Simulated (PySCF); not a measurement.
Gas-phase reaction: 2 BH₂ + H₂O + 5 O = 2 B(OH)₃

Method: PySCF energies plus ideal-gas RRHO corrections (1 bar). S°(298 K) at PBE0/def2-TZVP differs from the NASA 1993 table for BH₂ (+14 J/mol/K); whether the harmonic model or the table's entry is off was not settled. † marks an energy on the PBE0/def2-TZVP geometry and frequencies; other levels use their own. 6-31G* has spherical d functions here. Open shells (unrestricted): BH₂ (multiplicity 2), O (multiplicity 3, electronic degeneracy 9); the rest are closed-shell singlets. Spin-orbit splitting is ignored; it lowers the true energy and changes the entropy of O. B3LYP is the form with VWN-RPA correlation. The harmonic model lacks anharmonicity and excited electronic states, which grow with temperature; levels with a mode under 35 cm⁻¹ are left out. Internal rotation in B(OH)₃ is treated as a harmonic vibration of one conformer, which makes the entropy rough.

ΔH° and ΔS° at 298 K: B3LYP/6-31G* -3504 kJ, -845 J/K; B3LYP/def2-TZVP† -3555 kJ, -845 J/K; HF/6-31G* -2350 kJ, -850 J/K; M06-2X/def2-TZVP† -3673 kJ, -845 J/K; PBE/def2-SVP -3830 kJ, -843 J/K; PBE/def2-TZVP† -3740 kJ, -845 J/K.

### Question
With the heat capacities included, give log10 K (1 bar) at 600, 1000, 1200, 1400, 1600 K from B3LYP/6-31G*, B3LYP/def2-TZVP†, HF/6-31G*, M06-2X/def2-TZVP†, PBE/def2-SVP, PBE/def2-TZVP†.

### Answer
```csv
T (K),B3LYP/6-31G*,B3LYP/def2-TZVP†,HF/6-31G*,M06-2X/def2-TZVP†,PBE/def2-SVP,PBE/def2-TZVP†
600,260.5,264.9,159.7,275.2,288.9,281.0
1000,138.1,140.8,77.4,147.0,155.3,150.4
1200,107.6,109.8,56.9,114.9,121.9,117.8
1400,85.7,87.6,42.3,92.1,98.0,94.5
1600,69.4,71.1,31.3,74.9,80.2,77.1
```
